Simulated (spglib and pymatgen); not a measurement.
## HoGaNi: a form to analyse

```yaml
crystal:
  lattice:
    - [6.79736, 0.00000, 0.00000]
    - [0.00000, 4.26092, 0.00000]
    - [0.00000, 0.00000, 7.21039]
  atoms:
    - { symbol: Ho, position: [0.51927, 0.25000, 0.69643] }
    - { symbol: Ho, position: [0.48073, 0.75000, 0.30357] }
    - { symbol: Ho, position: [0.98073, 0.75000, 0.19643] }
    - { symbol: Ho, position: [0.01927, 0.25000, 0.80357] }
    - { symbol: Ga, position: [0.32339, 0.75000, 0.92121] }
    - { symbol: Ga, position: [0.67661, 0.25000, 0.07879] }
    - { symbol: Ga, position: [0.17661, 0.25000, 0.42121] }
    - { symbol: Ga, position: [0.82339, 0.75000, 0.57879] }
    - { symbol: Ni, position: [0.29073, 0.25000, 0.09373] }
    - { symbol: Ni, position: [0.70927, 0.75000, 0.90627] }
    - { symbol: Ni, position: [0.20927, 0.75000, 0.59373] }
    - { symbol: Ni, position: [0.79073, 0.25000, 0.40627] }
```

Convert this structure to an XYZ file.


```xyz
12
Lattice="6.7974 0.0000 0.0000 0.0000 4.2609 0.0000 0.0000 0.0000 7.2104" Properties=species:S:1:pos:R:3 pbc="T T T"
Ho     3.5297     1.0652     5.0215
Ho     3.2677     3.1957     2.1889
Ho     6.6664     3.1957     1.4163
Ho     0.1310     1.0652     5.7941
Ga     2.1982     3.1957     6.6423
Ga     4.5992     1.0652     0.5681
Ga     1.2005     1.0652     3.0371
Ga     5.5969     3.1957     4.1733
Ni     1.9762     1.0652     0.6758
Ni     4.8212     3.1957     6.5346
Ni     1.4225     3.1957     4.2810
Ni     5.3749     1.0652     2.9294
```

The structure is the DFT-relaxed one (GGA, GGA+U or r2SCAN) of Materials Project entry mp-11442. Worked out with spglib and pymatgen to 0.01 Å.
